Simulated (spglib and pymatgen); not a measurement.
Cs3Sb5Se9: one structure

Space group C2/m (No. 12); a = 9.6566 Å, b = 26.3155 Å, c = 9.7270 Å, α = γ = 90.00°, β = 106.81°

| atom | site | symmetry | x | y | z |
|---|---|---|---|---|---|
| Cs | 4h | 2 | 0.5000 | 0.0801 | 0.5000 |
| Cs | 8j | 1 | 0.2707 | 0.2834 | 0.2400 |
| Sb | 8j | 1 | 0.1604 | 0.1227 | 0.1611 |
| Sb | 4g | 2 | 0.0000 | 0.4241 | 0.0000 |
| Sb | 4h | 2 | 0.5000 | 0.4257 | 0.5000 |
| Sb | 4i | m | 0.3745 | 0.5000 | 0.1188 |
| Se | 8j | 1 | 0.1595 | 0.1586 | 0.4039 |
| Se | 8j | 1 | 0.4067 | 0.1573 | 0.1564 |
| Se | 4i | m | 0.1289 | 0.0000 | 0.3760 |
| Se | 4i | m | 0.3691 | 0.0000 | 0.1254 |
| Se | 4g | 2 | 0.0000 | 0.1937 | 0.0000 |
| Se | 8j | 1 | 0.2695 | 0.4241 | 0.2296 |

Primitive lattice vectors (Å):
```
  4.8283  -13.1578    0.0000
  4.8283   13.1578    0.0000
 -2.8131    0.0000    9.3113
```

Question: Give the reciprocal lattice vectors (with 2π) and the volume of the Brillouin zone.

Answer: rows in 1/Å:
```
 0.6507  -0.2388   0.1966
 0.6507   0.2388   0.1966
 0.0000   0.0000   0.6748
```

Zone volume 0.2097 Å⁻³.

Question: How many irreducible k-points remain of a Γ-centred 4×4×4 mesh, with time reversal?

Answer: 24 of 64.

Coordinates from mp-1226687 of the Materials Project (computed, not measured). (spglib and pymatgen; tolerance 0.01 Å.)
